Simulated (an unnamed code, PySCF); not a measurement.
Reaction (SMILES): FC(F)F → F[C-](F)F + H+
Each molecule is optimised on its own at B3LYP-D3(BJ)/def2-TZVP (unnamed code).

Property: gas-phase deprotonation energy (0 K, with B3LYP-D3(BJ) harmonic zero-point energies from PySCF), in kcal/mol. Cores are frozen in the correlated levels unless marked. No spin-orbit coupling. Non-relativistic. Anions need diffuse functions: aug- sets have them; def2-D sets add few; the other sets have none. CBS(X,Y): correlation extrapolated as X^-3; Hartree-Fock from the larger set. The bracket is a focal-point correction in the basis named.

```
level                                                                 program  gas-phase deprotonation energy (kcal/mol)
-------------------------------------------------------------  --------------  -----------------------------------------
SVWN5/def2-TZVPD                                                      unnamed                                      370.1
revPBE-D4/def2-TZVPD                                          unnamed + dftd4                                      374.0
r2SCANh-D4/def2-TZVPD                                         unnamed + dftd4                                      379.4
RI-MP2/CBS(aug-cc-pVTZ,aug-cc-pVQZ)                                   unnamed                                      378.2
CCSD/STO-3G                                                           unnamed                                      492.3
CCSD/cc-pVTZ                                                          unnamed                                      391.0
RI-MP2/CBS(aug-cc-pVTZ,aug-cc-pVQZ)+[CCSD(T)-MP2]/aug-cc-pVTZ         unnamed                                      378.1
```
